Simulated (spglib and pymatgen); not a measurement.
Space group F-43m (No. 216); a = 7.065 Å, b = 7.065 Å, c = 7.065 Å, α = 90.00°, β = 90.00°, γ = 90.00°

```json
[
 {"atom": "Zr", "site": "4c", "symmetry": "-43m", "x": "0.2500", "y": "0.2500", "z": "0.2500"},
 {"atom": "Sc", "site": "4a", "symmetry": "-43m", "x": "0.0000", "y": "0.0000", "z": "0.0000"},
 {"atom": "Fe", "site": "16e", "symmetry": ".3m", "x": "0.6253", "y": "0.6253", "z": "0.6253"}
]
```

### Question
List the spots of the zero-order Laue zone for the beam along [110].

### Answer
one of each Friedel pair, out to 0.69 1/Å (kinematic intensities, thin crystal, no double diffraction; above 0.5 % of the strongest):

```json
[
 {"hkl": "1 -1 1", "g (1/Å)": "0.245", "d (Å)": "4.079", "I (%)": "2.0"},
 {"hkl": "1 -1 -1", "g (1/Å)": "0.245", "d (Å)": "4.079", "I (%)": "2.0"},
 {"hkl": "002", "g (1/Å)": "0.283", "d (Å)": "3.532", "I (%)": "3.2"},
 {"hkl": "2 -2 0", "g (1/Å)": "0.400", "d (Å)": "2.498", "I (%)": "52"},
 {"hkl": "1 -1 3", "g (1/Å)": "0.469", "d (Å)": "2.130", "I (%)": "91"},
 {"hkl": "1 -1 -3", "g (1/Å)": "0.469", "d (Å)": "2.130", "I (%)": "91"},
 {"hkl": "2 -2 2", "g (1/Å)": "0.490", "d (Å)": "2.039", "I (%)": "100"},
 {"hkl": "2 -2 -2", "g (1/Å)": "0.490", "d (Å)": "2.039", "I (%)": "100"},
 {"hkl": "004", "g (1/Å)": "0.566", "d (Å)": "1.766", "I (%)": "13"},
 {"hkl": "3 -3 1", "g (1/Å)": "0.617", "d (Å)": "1.621", "I (%)": "1.0"},
 {"hkl": "3 -3 -1", "g (1/Å)": "0.617", "d (Å)": "1.621", "I (%)": "1.0"},
 {"hkl": "2 -2 4", "g (1/Å)": "0.693", "d (Å)": "1.442", "I (%)": "16"},
 {"hkl": "2 -2 -4", "g (1/Å)": "0.693", "d (Å)": "1.442", "I (%)": "16"}
]
```

Structure: Materials Project mp-1215207, relaxed with DFT. (spglib and pymatgen; tolerance 0.01 Å.)
